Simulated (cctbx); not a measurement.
**Reading a Patterson map**

Space group C2/c (no. 15), a = 17.4780 Å, b = 10.4050 Å, c = 12.5200 Å, α = 90.00°, β = 90.88°, γ = 90.00°, content Re24 Te48 Rb12 K4.

Simulated single-crystal data (cctbx): Cu Kα, λ = 1.54184 Å, to d = 0.8 Å, 70 % of the full sphere, strongest reflection 40000 counts, noise from counting, a 2 % proportional error and a noise floor of 2 counts (s.d.); no absorption.

Patterson synthesis, origin scaled to 1000:

```text
Patterson group C 1 2/m 1
      u       v       w   height  length (A)
  0.000   0.000   0.000   1000.0     0.00
  0.130   0.000   0.906    238.3     2.58
  0.065   0.219   0.954    185.8     2.61
  0.048   0.165   0.145    175.7     2.63
  0.001   0.070   0.199    174.7     2.60
  0.129   0.043   0.105    168.2     2.63
  0.173   0.186   0.047    150.6     3.63
  0.000   0.191   0.500    141.3     6.57
  0.089   0.135   0.761    136.9     3.68
  0.202   0.000   0.521    126.7     7.01
  0.056   0.500   0.651    118.9     6.88
  0.000   0.324   0.500    117.3     7.11
 -0.004   0.265   0.308    115.6     4.74
  0.242   0.500   0.992    102.0     6.70
```

Q: Assign the vectors.

A peak at u stands for all pairs with xi − xj = u, with weight Σ ZiZj against Σ Z² = 282664 at the origin. Peak heights follow these weights only roughly, since form factors, motion and series ripples differ, all vectors within 0.55 Å of a peak are counted as merged into it though the farther ones add only part of their weight, and F(000) is left out, which lowers the whole map:

| u | v | w | shortest length (Å) | height | 1000 ΣZiZj/ΣZ² | pairs in the cell |
| --- | --- | --- | --- | --- | --- | --- |
| 0.130 | 0.000 | 0.906 | 2.57 | 238 | 380 | 16 × Re–Te, 8 × Re–Re |
| 0.065 | 0.219 | 0.954 | 2.61 | 186 | 380 | 16 × Re–Te, 8 × Re–Re |
| 0.048 | 0.165 | 0.145 | 2.63 | 176 | 245 | 12 × Re–Te, 4 × Re–Re |
| 0.001 | 0.070 | 0.199 | 2.60 | 175 | 190 | 8 × Re–Te, 4 × Re–Re |
| 0.129 | 0.043 | 0.105 | 2.63 | 168 | 190 | 8 × Re–Te, 4 × Re–Re |
| 0.173 | 0.186 | 0.047 | 3.63 | 151 | 223 | 12 × Te–Te, 8 × Te–Rb, 2 × Re–Re, 4 × Te–K |
| 0.000 | 0.191 | 0.500 | 6.57 | 141 | 252 | 16 × Te–Te, 4 × Re–Re, 4 × Rb–K, 2 × Rb–Rb |
| 0.089 | 0.135 | 0.761 | 3.67 | 137 | 188 | 12 × Te–Te, 2 × Re–Re, 4 × Rb–Rb, 4 × Te–K |
| 0.202 | 0.000 | 0.521 | 7.01 | 127 | 172 | 16 × Te–Te, 4 × Rb–Rb |
| 0.056 | 0.500 | 0.651 | 6.87 | 119 | 159 | 8 × Re–Re |

The table stops at ten peaks or at a height of 45, below which ripples compete. In the model behind the data Re, the heaviest element, has 3 independent sites: (0.7060, 0.8913, 0.9195), (0.2897, 0.1785, 0.8777) and (0.1594, 0.1550, 0.9733), up to an allowed shift of origin; the Re–Re vectors are differences of these positions and their symmetry mates. The whole model:

```
atom  mult.       x       y       z  Ueq (Å²)
 Re1      8  0.7060  0.8913  0.9195    0.0095
 Re2      8  0.2897  0.1785  0.8777    0.0083
 Re3      8  0.1594  0.1550  0.9733    0.0081
 Te1      8  0.3532  0.0894  0.6971    0.0099
 Te2      8  0.5303  0.4619  0.4230    0.0094
 Te3      8  0.4168  0.1436  0.9811    0.0119
 Te4      8  0.3316  0.2726  0.2207    0.0100
 Te5      8  0.7545  0.9560  0.5671    0.0117
 Te6      8  0.1605  0.0859  0.1696    0.0121
 Rb1      8  0.3887  0.2636  0.4845    0.0130
 Rb2      4     1/2  0.9022     3/4    0.0132
  K1      4     1/2  0.2810     3/4    0.0152
```

This is a model crystal, built by substitution and not relaxed, with assumed displacement parameters.

Run time: 0.43 s on 1 thread of Arm Neoverse N1, shared host (cctbx, Patterson map, KRb3Re6Te12).

[Logs are printed without paths, hosts, clocks, repeated set-up lines and the standing remarks that a program may print on its own settings, such as how far it seeks lower states.]
